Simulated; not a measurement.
System: AlH2, charge 0, multiplicity 2. 
Coordinates optimised at B3LYP-D3(BJ)/def2-TZVP:
SMILES: [AlH2]
```xyz
3

Al     0.0874     0.0163     0.0646
H     -0.3521    -1.4588    -0.3706
H     -0.7845     1.2463    -0.4697
```
Charge 0, spin multiplicity 2.

Basis-set convergence of Hartree-Fock and CCSD(T) correlation energies (hartree) with the program. Valence correlation only, unless marked. Open shells are spin-unrestricted. No spin-orbit coupling. Non-relativistic.

```csv
basis,functions,E(HF),"E(corr, CCSD(T))"
def2-SVPD,40,-242.94942,-0.07918
def2-TZVPPD,82,-243.03348,-0.08872
def2-QZVPPD,142,-243.04053,-0.09195
```

Extrapolating the two largest sets (X = 3 and 4) as X^-3: E(corr) = (64·(-0.09195) - 27·(-0.08872))/37 = -0.0943 Eh, an estimate of the basis-set limit. The largest set recovers 97.5 % of it, the smallest 84.0 %.
